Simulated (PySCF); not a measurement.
V(O)(OEt)3, SMILES CC[O][V]([O]CC)([O]CC)=[O] (GFN2-xTB optimised geometry):

```
26

V     -0.652    -0.139     0.000
O     -1.148    -0.870    -1.237
O      0.994    -0.139     0.000
C      2.146    -0.514    -0.656
C      1.900    -0.640    -2.160
H      2.933     0.235    -0.458
H      2.484    -1.485    -0.252
H      1.655     0.337    -2.575
H      2.780    -1.038    -2.659
H      1.050    -1.307    -2.317
O     -1.203    -0.897     1.348
C     -1.757    -2.050     1.854
C     -1.329    -3.258     1.018
H     -1.434    -2.177     2.902
H     -2.857    -1.958     1.836
H     -0.246    -3.371     1.072
H     -1.809    -4.165     1.378
H     -1.611    -3.078    -0.022
O     -1.221     1.403     0.000
C     -1.838     2.381    -0.747
C     -1.415     2.278    -2.214
H     -2.933     2.256    -0.667
H     -1.569     3.371    -0.339
H     -1.615     1.262    -2.559
H     -1.966     2.990    -2.823
H     -0.347     2.478    -2.299
```

Method: B3LYP/def2-SVP run with PySCF.

**Question.** What are the frontier orbital energies and the dipole moment?

**Answer.** HOMO-2 -7.68 eV, HOMO-1 -7.61 eV, HOMO -7.41 eV, LUMO -0.89 eV, LUMO+1 -0.80 eV; dipole moment 0.41 D.

On the same geometry PBE/def2-SVP (PySCF) gives HOMO-2 -6.39 eV, HOMO-1 -6.31 eV, HOMO -6.14 eV, LUMO -1.49 eV, LUMO+1 -1.40 eV; dipole moment 0.40 D.

Meta-Löwdin charges at B3LYP/def2-SVP: V1 1.17, O2 -0.45, O3 -0.50, C4 0.07, C5 -0.29, H6 0.09, H7 0.09, H8 0.09, H9 0.10, H10 0.11, O11 -0.49, C12 0.07, C13 -0.29, H14 0.09, H15 0.09, H16 0.09, H17 0.10, H18 0.11, O19 -0.49, C20 0.07, C21 -0.29, H22 0.09, H23 0.09, H24 0.11, H25 0.10, H26 0.09.
